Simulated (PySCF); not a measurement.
Gas-phase reaction: CF + 3 CF₃ ⇌ 2 C₂F₅

Computed with PySCF and rigid-rotor harmonic-oscillator thermochemistry at 1 bar. † marks an energy on the PBE0/def2-TZVP geometry and frequencies; other levels use their own. CCSD(T) freezes the core. Open shells (unrestricted): CF (multiplicity 2), CF₃ (multiplicity 2), C₂F₅ (multiplicity 2). Spin-orbit splitting is ignored; it lowers the true energy and changes the entropy of CF. C₂F₅: computed as isolated molecules; such fragments, hydroxides, amides, oligomers or adducts are transient or little studied in the gas. CCSD(T) isn't extrapolated to the basis-set limit.

r2SCAN/def2-TZVP† gives ΔH°(298 K) = -627 kJ.

Problem. What do M06-2X/def2-TZVP†, CCSD(T)/def2-SVP†, PBE0/def2-TZVP give?

Solution. M06-2X/def2-TZVP†: -641 kJ; CCSD(T)/def2-SVP†: -624 kJ; PBE0/def2-TZVP: -632 kJ. For scale, ΔH°(298 K) is -627 kJ at this level, -648 kJ at ωB97M-V/def2-TZVP†, and runs from -763 to -465 kJ over the 18 levels computed.
